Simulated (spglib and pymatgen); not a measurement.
A powder of Sr₂Mg₁₇ is hexagonal.

Simulated powder pattern, Cu Kα, λ = 1.54184 Å (kinematic, ideal powder, no thermal factors, no anomalous dispersion; the 18 strongest lines at most, above 1 %, up to 2θ = 90°):

```csv
2θ (°),I/Imax (%)
16.94,12
21.43,9.9
24.28,49
27.44,13
29.57,44
32.78,35
34.27,58
34.44,100
34.94,29
37.13,16
46.41,12
49.38,19
49.75,20
51.41,11
55.65,19
61.37,18
62.34,21
72.61,13
```

Q: What lattice and cell parameters give these lines?

A: Centring P, a = b = 10.4661 Å, c = 10.2711 Å, α = β = 90.00°, γ = 120.00°. Lines: 16.94° (1 1 -2 0), 21.43° (2 0 -2 1), 24.28° (1 1 -2 2), 27.44° (2 1 -3 1), 29.57° (3 0 -3 0), 32.78° (2 0 -2 3), 34.27° (2 2 -4 0), 34.44° (3 0 -3 2), 34.94° (0004), 37.13° (2 1 -3 3), 46.41° (3 0 -3 4), 49.38° (4 1 -5 2), 49.75° (2 2 -4 4), 51.41° (3 2 -5 3), 55.65° (3 3 -6 2), 61.37° (6 0 -6 0), 62.34° (3 0 -3 6), 72.61° (6 0 -6 4). The structure behind the pattern has space group P6₃/mmc (No. 194); the lines alone need not fix it.

The structure is the DFT-relaxed one (GGA, GGA+U or r2SCAN) of Materials Project entry mp-1116. Worked out with spglib and pymatgen to 0.01 Å.
